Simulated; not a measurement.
Habitual settings against a tight run: Si₂W (P1, 9 atoms in the cell)

Self-consistent single point.

```
CELL_PARAMETERS angstrom
      4.61685     0.00000     0.00000
     -2.30843     3.99831     0.00000
      0.00000     0.00000     6.65322
ATOMIC_POSITIONS crystal
  Si 0.84972 0.68725 0.50081
  Si 0.17028 0.83555 0.83468
  Si 0.33177 0.16169 0.17258
  Si 0.15509 0.31728 0.50827
  Si 0.83915 0.15782 0.83461
  Si 0.66880 0.84324 0.16024
  W  0.01535 0.50346 0.16572
  W  0.48335 0.99706 0.49109
  W  0.48650 0.49664 0.83200
```

Computed with r2SCAN, default PAW files made with PBE (plane waves).

Base settings: basis.ecutwfc = 500 eV; kpoints.mp_grid.grid = 5 5 3; hamiltonian.xc = r2scan; hamiltonian.pseudopotentials = {kind: paw} (the program's default PAW files); scf.occupations.method = fermi_dirac; scf.occupations.width = 0.1 eV.

Tight run (finer mesh or higher cutoff; not a proven limit): basis.ecutwfc: 500 eV → 700 eV; kpoints.mp_grid.grid: 5 5 3 → 7 7 5; scf.convergence.dr2_threshold: default (1e-07 eV) → 1e-09 eV. It gave pressure -3.89 GPa; largest force (vector length) 2.410 eV/Å.

Quick runs, as changes from the base:
- A: the base itself
- B: basis.ecutwfc: 500 eV → 350 eV; kpoints.mp_grid.grid: 5 5 3 → 4 4 4; scf.occupations.method: fermi_dirac → methfessel_paxton; scf.occupations.width: 0.1 eV → 0.2 eV
- C: basis.ecutwfc: 500 eV → 300 eV; kpoints.mp_grid.grid: 5 5 3 → 1 1 1; scf.convergence.dr2_threshold: default (1e-07 eV) → 0.001 eV
- D: basis.ecutwfc: 500 eV → 250 eV; kpoints.mp_grid.grid: 5 5 3 → 4 4 4; scf.occupations.method: fermi_dirac → methfessel_paxton; scf.occupations.width: 0.1 eV → 0.2 eV
- E: basis.ecutwfc: 500 eV → 400 eV; kpoints.mp_grid.grid: 5 5 3 → 6 6 6; scf.occupations.method: fermi_dirac → cold; scf.occupations.width: 0.1 eV → 0.272 eV
- F: basis.ecutwfc: 500 eV → 400 eV; kpoints.mp_grid.grid: 5 5 3 → 2 2 2

Energies are extrapolated to zero smearing width, which holds to low order in the width alone.

Dashes: time of B, C, D, F, under 30 s.

The count of work is k-points × plane waves × bands × iterations; it is no time. Core times come from one kind of shared machine and are given to one figure; runs under 30 s give none.

Pressures in the table are the program's without its Pulay estimate, at a fixed set of plane waves; the tight run's value above holds the estimate.

The starting cell comes from a database of computed structures (which also holds hypothetical and non-ambient phases and stackings), without a prior relaxation at this level. Its atoms were displaced at random from the sites of space group no. 180. Spin polarisation is off. In the base run, with a pressure of about -4 GPa the cell is away from its equilibrium volume at this level. In the base run, forces exceed 1 eV/Å.

```tsv
run	energy less tight (meV/atom)	pressure less tight (GPa)	largest miss in a force vector (eV/Å)	count of work / tight	core time / tight (rough)
A	0.4	-0.07	0.013	0.17	0.2
B	9.9	-0.36	0.025	0.073	–
C	-279.9	-7.21	2.139	0.0014	–
D	233.9	-16.69	0.059	0.043	–
E	2.8	-0.17	0.037	0.28	0.3
F	-10.7	-0.72	0.424	0.020	–
```

Among the runs at the tight run's level, the energy misses run from 0.4 to 279.9 meV/atom.

Keys are those of the program.
